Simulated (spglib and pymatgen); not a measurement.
Film: Ce2ZnSb4, P-4m2 (No. 115), a = b = 4.4024 Å, c = 10.0517 Å, α = β = γ = 90.00°.

Substrate: GaN, P6₃mc (No. 186), a = b = 3.1889 Å, c = 5.1924 Å, α = β = 90.00°, γ = 120.00°; face (100).

Find a small coincidence cell for low-index faces of Ce2ZnSb4 on GaN (100), and its misfit.

This is not unique; one that fits is lattice matching after Zur and McGill, cells up to 250 Å², about 3 % in length and 1 % in angle, strain as put on the film; geometry alone, chemistry at the interface ignored.

```tsv
film face	film meshes	substrate meshes	area (Å²)	side 1 (Å)	side 2 (Å)	angle (°)	strain 1 (%)	strain 2 (%)
(001)	5	6	99.3	6.38	15.90	78.4	+2.4	+0.2
(100)	none	–	–	–	–	–	–	–
(110)	2	8	132.5	12.19	12.19	63.1	+3.1	+3.1
(101)	5	14	231.8	13.77	16.83	89.9	-2.1	-2.0
```

GaN: The structure is the DFT-relaxed one (GGA, GGA+U or r2SCAN) of Materials Project entry mp-804.

Coordinates from mp-1226796 of the Materials Project (computed, not measured). Analysis: spglib and pymatgen, 0.01 Å.
